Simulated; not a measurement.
Worked example: relaxation of cell and atoms of Lu (P-1, 2 atoms in the cell).

Method: PBE (plane waves, PAW).

```xyz
2
Lattice="3.5181 0.0000 0.0000 -1.7590 3.0467 0.0000 0.0000 0.0000 5.4461" Properties=species:S:1:pos:R:3 pbc="T T T"
Lu     0.0022     2.0279     1.3700
Lu     1.7569     1.0188     4.0760
```

Reference input (self-consistent single point, DFT, PBE, plane waves, default PAW files): kpoints.mp_grid.grid = 7 7 4; hamiltonian.xc = pbe; hamiltonian.pseudopotentials = {kind: paw} (the program's default PAW files); scf.occupations.method = fermi_dirac; scf.occupations.width = 0.1 eV. This run's input differs from it in these lines:

```diff
@@ -16,2 +16,4 @@
   occupations: { method: fermi_dirac, width: 0.1 }
+relax:
+  cell: {}
 output:
```

Log, with long lists cut:

```
   [... SCF lines of the steps left out ...]
relax step   1: F+E_penalty+E_count = -29464.91105317 eV  Δ(F+E_penalty+E_count) = +0.000e0 eV  max|allowed force component| = 7.955e-2 eV/Å  Δτ_max = 0.0000 Å  P = -0.113 GPa  Ω = 58.374 Å³  (9 SCF iters, dr2 threshold 1.00e-7 eV, accepted)
relax step   2: F+E_penalty+E_count = -29464.91200113 eV  Δ(F+E_penalty+E_count) = -9.480e-4 eV  max|allowed force component| = 5.473e-2 eV/Å  Δτ_max = 0.0158 Å  P = +0.024 GPa  Ω = 58.208 Å³  energy of the carried Pulay correction = +4.344e-5 eV  [...]
relax step   3: F+E_penalty+E_count = -29464.91235318 eV  Δ(F+E_penalty+E_count) = -3.520e-4 eV  max|allowed force component| = 9.293e-4 eV/Å  Δτ_max = 0.0063 Å  P = +0.005 GPa  Ω = 58.230 Å³  energy of the carried Pulay correction = +3.762e-5 eV  [...]
relax step   4: F+E_penalty+E_count = -29464.91232339 eV  Δ(F+E_penalty+E_count) = +2.979e-5 eV  max|allowed force component| = 6.240e-4 eV/Å  Δτ_max = 0.0000 Å  P = +0.004 GPa  Ω = 58.230 Å³  stress off target by 1.55e-2 GPa  SCF on the basis [...]
basis re-selected at this cell: Δ(F+E_penalty+E_count) = +2.979e-5 eV, ΔP = -0.001 GPa vs the last step
Free energy (F): -29464.912323 eV
Internal energy: -29464.812377 eV  (E = F + TS)
E sigma→0 (E₀):  -29464.862350 eV
Entropy (-TS):   -0.099947 eV (-49.973 meV/atom)
Fermi energy:    13.708138 eV
--- Forces (eV/Å), atoms counted from 1 ---
  atom   1  Lu     0.00012634    -0.00019499     0.00062400
  atom   2  Lu    -0.00012634     0.00019499    -0.00062400
--- Stress (GPa, compression-positive) ---
       -0.002298       0.000649      -0.000146
        0.000649      -0.000210       0.000218
       -0.000146       0.000218       0.015515
  P = ⅓ Tr σ = 0.0043 GPa (0.043 kbar)
   [... lines left out ...]
  cell:  # Å, volume = 58.2302 Å³
    - [3.506831635251874, -1.877531480431443e-5, 8.24397256653027e-6]
    - [-1.7534320775272731, 3.0369603127418285, -1.477385926718705e-5]
    - [1.2761994319332918e-5, -1.9040454449316978e-5, 5.467590101203021]
  atoms:
    - { symbol: Lu, position: [0.3333322698302705, 0.6666823340455582, 0.24998744582075086] }
    - { symbol: Lu, position: [0.6666677301697297, 0.33331766595444184, 0.7500125541792492] }
```

The run converged. 

Summary of the result:
```
Property                                                                                                             Result
-----------------------------------------------  --------------------------------------------------------------------------
Free energy E − TS (on the zero of these files)                                                              -29464.9123 eV
Fermi level (on the code's own zero)                                                                               13.71 eV
Pressure                                                                                                           0.00 GPa
Final cell                                       a = 3.507 Å, b = 3.507 Å, c = 5.468 Å, α = 90.00°, β = 90.00°, γ = 120.00°
Final volume per atom                                                                                              29.12 Å³
Relaxation steps                                                                                                          4
```

The starting cell comes from a database of computed structures (which also holds hypothetical and non-ambient phases and stackings), without a prior relaxation at this level. Its atoms were displaced at random from the sites of space group no. 194. The program's pressure includes its estimate of the finite-basis (Pulay) stress.

Keys are those of the program.
